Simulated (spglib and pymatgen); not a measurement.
LiTl$_{2}$GaF$_{6}$: cubic, a = 8.3705 Å, b = 8.3705 Å, c = 8.3705 Å, α = 90.00°, β = 90.00°, γ = 90.00°.

**Question.** Compute d for (233) and (102) and their interplanar angle.

**Answer.** d(233) = 1.785 Å, d(102) = 3.743 Å, angle between normals 40.3°; both lie in the zone [6 -1 -3].

**Question.** Give the spacings of the planes (2 1 -2) and (211) and the angle between them.

**Answer.** d(2 1 -2) = 2.790 Å, d(211) = 3.417 Å, angle between normals 65.9°; both lie in the zone [1 -2 0].

**Question.** Compute d for (013) and (101) and their interplanar angle.

**Answer.** d(013) = 2.647 Å, d(101) = 5.919 Å, angle between normals 47.9°; both lie in the zone [1 3 -1].

The structure is the DFT-relaxed one (GGA, GGA+U or r2SCAN) of Materials Project entry mp-989577. Analysis: spglib and pymatgen, 0.01 Å.
